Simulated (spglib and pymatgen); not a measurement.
This cell was written in a non-standard basis with a shifted origin.

```
V2CoO6
1.0
    3.45311    -3.47949    -0.63839
   -6.40055    -0.79170    -3.75647
    6.49779    -5.10053    -4.17965
Co O V
1 6 2
Cartesian
  4.73482  -4.36152  -2.67159
  1.25845  -6.66116  -7.80489
  0.67183  -3.60578  -3.69118
  2.39726  -5.90896  -5.40847
  3.64592  -8.11535  -6.99672
 -0.57683  -1.39939  -2.10294
  1.81064  -2.85358  -1.29477
 -1.40227  -3.63691  -3.41930
  4.47136  -5.87783  -5.68036
```

Determine the space group and list the independent atoms.

Monoclinic, point group 2/m, Pearson symbol mS18; the primitive cell holds 9 atoms. Sites, in one of the equivalent choices of origin:

Space group C2/m (No. 12); a = 9.258 Å, b = 3.471 Å, c = 6.607 Å, α = γ = 90.00°, β = 110.93°

```csv
atom,site,symmetry,x,y,z
V,4i,m,0.1966,0.5000,0.1611
Co,2d,2/m,0.0000,0.5000,0.5000
O,4i,m,0.1923,0.0000,0.0645
O,4i,m,0.0382,0.5000,0.2313
O,4i,m,0.1487,0.0000,0.6071
```

Structure: Materials Project mp-19311, relaxed with DFT. By spglib and pymatgen, symprec 0.01 Å.
